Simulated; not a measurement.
# HfGeO3 (built on the sites of a database entry of TiPbO3): following an unstable mode, part 2 of 2

Aim: this structure of HfGeO3 (built on the sites of a database entry of TiPbO3) is to be tested for unstable modes, and one is followed downhill.

DFT PBEsol, scalar-relativistic, plane waves, PAW.

So far, highest frequency on the path or at a solved wavevector (cm⁻¹): step 2 (phonons on a q mesh) 900. Also lowest frequency on the path (cm⁻¹): step 2 -269.

The structure was built from a prototype and need not be the compound's stable phase.

## 6. Relaxing from the distorted cell

Starting from the lowest point found, all atoms and the cell are let go, so that strain and other modes of the same symmetry can join in.

The input, input.yaml:

```yaml
crystal:
  lattice:
    - [-4.0652779879, 0.0, 0.0]
    - [0.0, -4.0652779879, -4.0652779879]
    - [0.0, -4.0652779879, 4.0652779879]
  atoms:
    - { symbol: Hf, position: [0.5, 0.0, 0.5] }
    - { symbol: Hf, position: [0.5, 0.5, 0.0] }
    - { symbol: Ge, position: [0.0, 0.5, 0.5] }
    - { symbol: Ge, position: [0.0, 1.0, 1.0] }
    - { symbol: O, position: [1.0, 0.0, 0.5] }
    - { symbol: O, position: [1.0, 0.5, 0.0] }
    - { symbol: O, position: [0.5, 0.8237956914, 0.1762043086] }
    - { symbol: O, position: [0.5, 0.1762043086, 0.8237956914] }
    - { symbol: O, position: [0.5, 0.6762043086, 0.6762043086] }
    - { symbol: O, position: [0.5, 0.3237956914, 0.3237956914] }
kpoints:
  mp_grid: { grid: [6, 4, 4] }
hamiltonian:
  xc: pbesol
scf:
  occupations: { method: fixed }
output:
  forces: true
  stress: true
  eigenvalues: true
relax:
  adjacent_minimum: "off"
  f_tol: 0.002
  max_steps: 120
  cell: { stress_tol: 0.03 }
```

The run is started by

```sh
$ dft run input.yaml --threads 4 --pin off --max-ram 7168MiB --backend cpu --events-out ev --progress --plain --runs-dir out
```

Numbers of over 12 decimals in the logs are rounded to 6 here.

Log:

```text
[...]
Crystal: 10 atoms, lattice volume = 134.370 Å³
Basis set: ecut = 420 eV, 2665 PW (Γ), exchange–correlation on 60×80×80 points (8 copies of the dense FFT grid, shifted against one another)
Bands: 70, of which v1, the nominal top of the filled ones, is band 58 counted from 1 (57 counted from 0)
Symmetry: 16 space group operations
[...]
k-points: 24 of 96
[...]
SCF iter   1: F=—  HF=-43075.523321 eV  |F-HF|=—  |Δ(HF+E_count)|=         —  Δρ=1.50e-2  dr2=2.78e-1  ethr=1.77e-3  ⟨swp⟩=4.0  Hψ=4715  notcnv=0  defer=208
[...]
SCF iter   9: F=-43075.448392 eV  HF=-43075.448392 eV  |F-HF|=3.58e-8  |Δ(HF+E_count)|=   8.88e-9  Δρ=5.76e-6  dr2=4.22e-8  ethr=8.62e-11  ⟨swp⟩=9.5  Hψ=7347  notcnv=0
SCF 1 converged in 9 iterations: F = -43075.448392 eV  dr2 = 4.22e-8
[...]
relax step   1: F+E_penalty+E_count = -43075.44839214 eV  Δ(F+E_penalty+E_count) = +0.000e0 eV  max|allowed force component| = 1.602e-2 eV/Å  Δτ_max = 0.0000 Å  P = -7.770 GPa  Ω = 134.370 Å³  (9 SCF iters, dr2 threshold 1.00e-7 eV, accepted)
Crystal: 10 atoms, lattice volume = 124.523 Å³
Basis set: ecut = 420 eV, 2441 PW (Γ), exchange–correlation on 60×80×80 points (8 copies of the dense FFT grid, shifted against one another)
[...]
iter 1 solved again at ethr=1.32e-4 eV; its pass at ethr=3.10e-3 eV (dr2=1.53e-1 eV) is discarded
[...]
SCF iter   8: F=-43075.677546 eV  HF=-43075.677546 eV  |F-HF|=2.39e-7  |Δ(HF+E_count)|=   5.75e-9  Δρ=1.93e-5  dr2=4.00e-7  ethr=8.62e-10  ⟨swp⟩=8.8  Hψ=9395  notcnv=0
SCF 2 converged in 8 iterations: F = -43075.677546 eV  dr2 = 4.00e-7
[...]
relax step   2: F+E_penalty+E_count = -43075.67754598 eV  Δ(F+E_penalty+E_count) = -2.292e-1 eV  max|allowed force component| = 6.444e-2 eV/Å  Δτ_max = 0.0687 Å  P = +3.758 GPa  Ω = 124.523 Å³  energy of the carried Pulay correction = +3.994e-2 eV  (8 SCF iters, dr2 threshold 1.00e-6 eV, accepted)
Crystal: 10 atoms, lattice volume = 127.361 Å³
Basis set: ecut = 420 eV, 2489 PW (Γ), exchange–correlation on 60×80×80 points (8 copies of the dense FFT grid, shifted against one another)
[...]
SCF iter   6: F=-43075.697632 eV  HF=-43075.697632 eV  |F-HF|=1.89e-7  |Δ(HF+E_count)|=   1.92e-6  Δρ=2.54e-5  dr2=7.25e-7  ethr=8.62e-10  ⟨swp⟩=8.7  Hψ=10198  notcnv=0
SCF 3 converged in 6 iterations: F = -43075.697632 eV  dr2 = 7.25e-7
[...]
relax step   3: F+E_penalty+E_count = -43075.69763162 eV  Δ(F+E_penalty+E_count) = -2.009e-2 eV  max|allowed force component| = 2.978e-2 eV/Å  Δτ_max = 0.0190 Å  P = -0.185 GPa  Ω = 127.361 Å³  energy of the carried Pulay correction = +2.812e-2 eV  (6 SCF iters, dr2 threshold 1.00e-6 eV, accepted)
[...]
relax step   4: F+E_penalty+E_count = -43075.69921060 eV  Δ(F+E_penalty+E_count) = -1.579e-3 eV  max|allowed force component| = 1.517e-2 eV/Å  Δτ_max = 0.0003 Å  P = -0.011 GPa  Ω = 127.210 Å³  energy of the carried Pulay correction = +2.875e-2 eV  (5 SCF iters, dr2 threshold 7.12e-7 eV, accepted)
[...]
relax step   5: F+E_penalty+E_count = -43075.69949978 eV  Δ(F+E_penalty+E_count) = -2.892e-4 eV  max|allowed force component| = 1.082e-3 eV/Å  Δτ_max = 0.0015 Å  P = +0.009 GPa  Ω = 127.192 Å³  energy of the carried Pulay correction = +2.882e-2 eV  (5 SCF iters, dr2 threshold 2.19e-7 eV, accepted)
[...]
relax step   6: F+E_penalty+E_count = -43075.67941492 eV  Δ(F+E_penalty+E_count) = +2.008e-2 eV  max|allowed force component| = 1.976e-4 eV/Å  Δτ_max = 0.0000 Å  P = -0.300 GPa  Ω = 127.192 Å³  stress off target by 3.52e-1 GPa  SCF on the basis re-selected at this cell (its energy is not comparable with the rows above)  (8 SCF iters)
[...]
relax step   7: F+E_penalty+E_count = -43075.68056593 eV  Δ(F+E_penalty+E_count) = -1.151e-3 eV  max|allowed force component| = 5.408e-4 eV/Å  Δτ_max = 0.0014 Å  P = -0.018 GPa  Ω = 126.971 Å³  energy of the carried Pulay correction = +8.949e-4 eV  (5 SCF iters, dr2 threshold 3.10e-7 eV, accepted)
[...]
SCF iter   7: F=-43075.679687 eV  HF=-43075.679687 eV  |F-HF|=7.28e-12  |Δ(HF+E_count)|=    0.00e0  Δρ=1.08e-7  dr2=5.51e-12  ethr=1.00e-12  ⟨swp⟩=9.5  Hψ=7153  notcnv=0
SCF 8 converged in 7 iterations: F = -43075.679687 eV  dr2 = 5.51e-12
relax step   8: F+E_penalty+E_count = -43075.67968736 eV  Δ(F+E_penalty+E_count) = +8.786e-4 eV  max|allowed force component| = 4.943e-4 eV/Å  Δτ_max = 0.0000 Å  P = -0.025 GPa  Ω = 126.971 Å³  stress off target by 2.56e-2 GPa  SCF on the basis re-selected at this cell (its energy is not comparable with the rows above)  (7 SCF iters)
[...]
SCF converged after 7 iterations
Free energy (F): -43075.679687 eV
[...]
Internal energy: -43075.679687 eV  (E = F + TS)
E sigma→0 (E₀):  -43075.679687 eV
Fermi energy:    11.434663 eV
[...]
--- Forces (eV/Å), atoms counted from 1 ---
  atom   1  Hf     0.00000000     0.00000000     0.00000000
  atom   2  Hf    -0.00000000     0.00000000     0.00000000
  atom   3  Ge    -0.00000000     0.00000000    -0.00000000
  atom   4  Ge    -0.00000000     0.00000000    -0.00000000
  atom   5  O      0.00000000     0.00000000    -0.00000000
  atom   6  O      0.00000000     0.00000000    -0.00000000
  atom   7  O     -0.00000000     0.00000000    -0.00049432
  atom   8  O      0.00000000     0.00000000     0.00049432
  atom   9  O     -0.00000000     0.00049432    -0.00000000
  atom  10  O      0.00000000    -0.00049432     0.00000000
  max |Σ_I F_I| component: 2.60e-18 eV/Å
--- Stress (GPa, compression-positive) ---
       -0.024086      -0.000000       0.000000
       -0.000000      -0.025644       0.000000
        0.000000       0.000000      -0.025644
  P = ⅓ Tr σ = -0.0251 GPa (-0.251 kbar)
--- Band table (eV; the first three rows and the last of 24) ---
  k-point 0: bands = [... 54 lower, 9.8936, 10.0929, 10.6150, 10.6150, 14.8439, 14.8439, 14.8869, 14.8869, ... 8 higher]
  k-point 1: bands = [... 54 lower, 9.9945, 10.0303, 10.4751, 10.5493, 14.3104, 14.7133, 14.9519, 15.1831, ... 8 higher]
  k-point 2: bands = [... 54 lower, 9.9025, 9.9025, 10.7392, 10.7392, 13.9067, 13.9067, 15.1111, 15.1111, ... 8 higher]
  k-point 23: bands = [... 54 lower, 9.8754, 9.8754, 11.0277, 11.0277, 13.2063, 13.2063, 16.1579, 16.1579, ... 8 higher]
--- Relaxed structure (6 steps of the walk, 6 accepted, 2 SCFs on fresh bases) ---
  F+E_penalty+E_count = -43075.67968736 eV   max|allowed force component| = 4.943e-4 eV/Å   (the final SCF, on the basis selected at the relaxed cell)
  cell:  # Å, volume = 126.9707 Å³
    - [-4.070501, 0, 0]
    - [0, -3.949233, -3.949233]
    - [0, -3.949233, 3.949233]
  atoms:
    - { symbol: Hf, position: [0.5, 0.0, 0.500000] }
    - { symbol: Hf, position: [0.5, 0.500000, 0.0] }
    - { symbol: Ge, position: [0, 0.500000, 0.500000] }
    - { symbol: Ge, position: [0, 1.000000, 1.000000] }
    - { symbol: O, position: [1.0, 0.0, 0.500000] }
    - { symbol: O, position: [1.0, 0.500000, 0.0] }
    - { symbol: O, position: [0.5, 0.829851, 0.170149] }
    - { symbol: O, position: [0.5, 0.170149, 0.829851] }
    - { symbol: O, position: [0.5, 0.670149, 0.670149] }
    - { symbol: O, position: [0.5, 0.329851, 0.329851] }
```

It took 36 s on 4 threads of Arm Neoverse V1, shared host; peak memory 0.65 GiB; 2.3 min of CPU time.

Step by step:

```csv
step,energy less that of the first step (eV),largest force component (eV/Å),pressure (GPa),volume (Å³)
1,0.0000,0.0160,-7.77,134.37
2,-0.2292,0.0644,3.76,124.52
3,-0.2492,0.0298,-0.19,127.36
4,-0.2508,0.0152,-0.01,127.21
5,-0.2511,0.0011,0.01,127.19
6*,-0.2310,0.0002,-0.30,127.19
7,-0.2322,0.0005,-0.02,126.97
8*,-0.2313,0.0005,-0.03,126.97
```

Relaxation steps marked * repeat the geometry before them on a plane-wave basis chosen anew for their cell, so energy and pressure can jump there.

Forces are held to the 16 operations that the run works with; a distortion that breaks them can't arise in this run.

```csv
cell as run,before,after,change
a (Å),4.065,4.071,+0.1 %
b (Å),5.749,5.585,-2.9 %
c (Å),5.749,5.585,-2.9 %
volume (Å³/atom),13.44,12.70,-5.5 %
```

The atoms that moved most (Å, as changes of fractional coordinates times the final cell):

```csv
atom,dx,dy,dz,length
O9,0.000,0.048,0.000,0.048
O7,0.000,0.000,-0.048,0.048
O8,0.000,0.000,0.048,0.048
O10,0.000,-0.048,0.000,0.048
```

The relaxed structure:

```cif
data_structure
_symmetry_space_group_name_H-M 'P 1'
_symmetry_Int_Tables_number 1
_cell_length_a 4.0705
_cell_length_b 5.5851
_cell_length_c 5.5851
_cell_angle_alpha 90.000
_cell_angle_beta 90.000
_cell_angle_gamma 90.000
_cell_volume 126.97
loop_
_atom_site_label
_atom_site_type_symbol
_atom_site_fract_x
_atom_site_fract_y
_atom_site_fract_z
_atom_site_occupancy
Hf1 Hf 0.50000 0.00000 0.50000 1
Hf2 Hf 0.50000 0.50000 0.00000 1
Ge3 Ge 0.00000 0.50000 0.50000 1
Ge4 Ge 0.00000 0.00000 0.00000 1
O5 O 0.00000 0.00000 0.50000 1
O6 O 0.00000 0.50000 0.00000 1
O7 O 0.50000 0.82985 0.17015 1
O8 O 0.50000 0.17015 0.82985 1
O9 O 0.50000 0.67015 0.67015 1
O10 O 0.50000 0.32985 0.32985 1
```

Numbers from this step:

```yaml
pressure: -0.02512 GPa
gap_on_the_k_mesh: 1.291 eV
volume_per_atom: 12.70 Å³
```

The distorted start has space group P4/mbm; the relaxation ends in P4/mbm.

## 7. Results

```json
{"unstable mode of the parent": "q = (0, -0.5, -0.5), 269i cm⁻¹", "depth at the lowest point sampled": "128 meV/atom", "largest atomic shift at that point": "0.6 Å", "space group reached (within 0.01 Å)": "P4/mbm", "energy gained over the parent (first relaxation, on the mesh of the frozen mode)": "151 meV/atom", "volume per atom, phase reached": "12.7 Å³", "gap on the k-mesh, phase reached": "1.29 eV"}
```

In words: Along this mode the structure falls into P4/mbm, 151 meV/atom below the parent. At the parent's cell the well is 128.0 meV/atom deep on the steps tried, with its lowest point at a shift of 0.6 Å. That is the last step tried, so the steps alone don't bracket the bottom of the well. Relaxing atoms and cell changes the gain by +23.13 meV/atom against the lowest step (energies at zero smearing). The modes of the phase reached were not computed on this path. Of the 4 patterns followed to their end from this parent, this one ends 90.1 meV/atom above the lowest, Imma. Another end point lies within 1 meV/atom; how such a difference moves with mesh and cutoff was not tested. Each path keeps the symmetry of its pattern, so a lower phase may lie along a pattern not tried. The q mesh stands for a supercell only 8.1 Å across, so branches between the solved wavevectors are rough. Spin-orbit coupling is left out, which can matter for the heavy elements here. The starting cell was built on a prototype and not taken from a measurement, so the phase need not exist.

[Logs are printed without paths, hosts, clocks, repeated set-up lines and the standing remarks that a program may print on its own settings, such as how far it seeks lower states.]

[Hosts, paths, dates, database ids (printed as entryN), source tags and the programs' standing remarks are cut or masked in the printed files.]
